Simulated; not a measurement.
H5BSi2, SMILES `B1[SiH2][SiH2]1` (charge 0, multiplicity 1).

Cartesian coordinates (Å):
```xyz
8

B     -0.1033     1.1947    -0.0797
Si     1.2985    -0.0073     0.2627
Si    -1.3008    -0.2513    -0.0531
H     -0.0840     2.0629    -0.8929
H      1.2448    -1.0625     1.3037
H      2.5931    -0.0843    -0.4669
H     -1.2998    -1.3027     0.9931
H     -2.3485    -0.5494    -1.0668
```
Charge 0, multiplicity 1.

Frozen-core energies in 6-31g from the program at a geometry from PBE0-D3(BJ)/def2-TZVP; the HF reference has <S^2> = 0.00 and the T1 diagnostic is 0.013.

```tsv
level	energy (Ha)
HF	-605.23301
MP2	-605.40779
CCSD	-605.44808
```

**Question.** Estimate the energies of CCSD(T), CCSDT, CCSDT(Q) and CCSDTQ, and give each level's difference from CCSDTQ.

**Answer.** 
| level | energy (Ha) | difference from CCSDTQ (mHa) |
|---|---|---|
| MP2 | -605.40779 | 49.24 |
| CCSD | -605.44808 | 8.95 |
| CCSD(T) | -605.45545 | 1.58 |
| CCSDT | -605.45662 | 0.41 |
| CCSDT(Q) | -605.45699 | 0.03 |
| CCSDTQ | -605.45703 | 0.00 |
